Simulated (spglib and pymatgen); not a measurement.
Data:

```xyz
24
Lattice="9.8425 0.0000 0.0000 0.0000 4.7910 0.0000 0.0000 0.0000 19.1622" Properties=species:S:1:pos:R:3 pbc="T T T"
Ba     9.0322     3.5933     5.5061
Ba     0.8103     1.1978    13.6562
Ba     5.7316     1.1978    15.0872
Ba     4.1109     3.5933     4.0750
Ba     7.3785     1.1978     0.7935
Ba     2.4641     3.5933    18.3687
Ba     7.3853     3.5933    10.3746
Ba     2.4572     1.1978     8.7876
Mn     6.2245     1.1978     6.9808
Mn     3.6180     3.5933    12.1814
Mn     8.5393     3.5933    16.5619
Mn     1.3032     1.1978     2.6003
Te     4.9135     1.1978    11.5221
Te     4.9290     3.5933     7.6402
Te     0.0078     3.5933     1.9409
Te     9.8348     1.1978    17.2213
Te     1.8030     1.1978     5.2809
Te     8.0396     3.5933    13.8813
Te     3.1183     3.5933    14.8620
Te     6.7242     1.1978     4.3002
Te     6.1149     3.5933    17.7896
Te     3.7277     1.1978     1.3726
Te     8.6489     1.1978     8.2085
Te     1.1936     3.5933    10.9537
```

Task: What is the symmetry of this crystal? Give space group, standard cell and sites.

Result: Orthorhombic, point group mmm, Pearson symbol oP24; the primitive cell holds 24 atoms. Sites, in one of the equivalent choices of origin:

Space group Pnma (No. 62); a = 9.843 Å, b = 4.791 Å, c = 19.162 Å, α = β = γ = 90.00°

```tsv
atom	site	symmetry	x	y	z
Ba	4c	.m.	0.0823	0.2500	0.7127
Ba	4c	.m.	0.2496	0.2500	0.4586
Mn	4c	.m.	0.1324	0.2500	0.1357
Te	4c	.m.	0.0008	0.7500	0.1013
Te	4c	.m.	0.1832	0.2500	0.2756
Te	4c	.m.	0.3787	0.2500	0.0716
```

The structure is the DFT-relaxed one (GGA, GGA+U or r2SCAN) of Materials Project entry mp-16905. Worked out with spglib and pymatgen to 0.01 Å.
